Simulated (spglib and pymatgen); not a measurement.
A powder of Nd2EuS4 is tetragonal.

Simulated powder pattern, Cu Kα, λ = 1.54184 Å (kinematic, ideal powder, no thermal factors, no anomalous dispersion; the 18 strongest lines at most, above 1 %, up to 2θ = 90°):

```csv
2θ (°),I/Imax (%)
25.26,100
25.29,50
32.77,44
32.78,49
32.86,47
39.01,29
39.03,31
39.07,27
47.03,20
47.06,19
47.14,21
49.50,12
49.53,26
54.12,16
54.17,12
54.22,12
66.73,14
76.44,11
```

Task: Assign Miller indices and find the cell.

Result: Centring I, a = b = 8.6415 Å, c = 8.6173 Å, α = β = γ = 90.00°. Lines: 25.26° (211), 25.29° (112), 32.77° (310), 32.78° (301), 32.86° (103), 39.01° (321), 39.03° (312), 39.07° (213), 47.03° (420), 47.06° (402), 47.14° (204), 49.50° (332), 49.53° (323), 54.12° (431)+(501), 54.17° (413), 54.22° (314), 66.73° (611), 76.44° (444). The structure behind the pattern has space group I-42d (No. 122); the lines alone need not fix it.

Structure: Materials Project mp-37693, relaxed with DFT. Worked out with spglib and pymatgen to 0.01 Å.
